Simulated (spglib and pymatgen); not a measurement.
Space group R-3c, hexagonal axes (No. 167); a = 9.238 Å, b = 9.238 Å, c = 10.591 Å, α = 90.00°, β = 90.00°, γ = 120.00°

```
atom  site  symmetry       x       y       z
----  ----  --------  ------  ------  ------
Ca     18e        .2  0.3684  0.3684  0.2500
Sc      6a        32  0.0000  0.0000  0.2500
Co      6b       -3.  0.0000  0.0000  0.0000
O      36f         1  0.1783  0.1545  0.1121
```

Q: Decompose the zone-centre vibrations into irreducible representations and say which are IR or Raman active.

A: Point group -3m, 22 atoms in the primitive cell, 66 modes. Γ = 4A1g + 6A2g + 10Eg + 5A1u + 7A2u + 12Eu. Acoustic: A2u + Eu. IR active: 6A2u + 11Eu. Raman active: 4A1g + 10Eg. Silent: 6A2g + 5A1u. (Labels as in phonopy's character tables, standard setting.)

Structure: Materials Project mp-561991, relaxed with DFT. Worked out with spglib and pymatgen to 0.01 Å.
